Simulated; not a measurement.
Molecule: C₂H₂ (charge 0, singlet). 
Geometry from a B3LYP-D3(BJ)/def2-TZVP optimisation:
SMILES: C=[C]
```xyz
4

C     -0.4393     0.0812     0.1600
C      0.7558    -0.1397    -0.2753
H     -0.6164     0.8301     0.9282
H     -1.2827    -0.4790    -0.2365
```

Basis-set convergence of Hartree-Fock and CCSD(T) correlation energies (hartree) with the program. Correlated levels leave the core frozen unless marked. Spin-orbit coupling is left out. No relativistic terms.

The Hartree-Fock reference is unstable (checked in the largest basis), which strains HF and MP2. 

| basis | functions | E(HF) | E(corr, CCSD(T)) |
|---|---|---|---|
| cc-pVDZ | 38 | -76.77333 | -0.26990 |
| cc-pVTZ | 88 | -76.79393 | -0.32281 |
| cc-pVQZ | 170 | -76.79885 | -0.33880 |

Extrapolating the two largest sets (X = 3 and 4) as X^-3: E(corr) = (64·(-0.33880) - 27·(-0.32281))/37 = -0.3505 Eh, an estimate of the basis-set limit. The largest set recovers 96.7 % of it, the smallest 77.0 %.
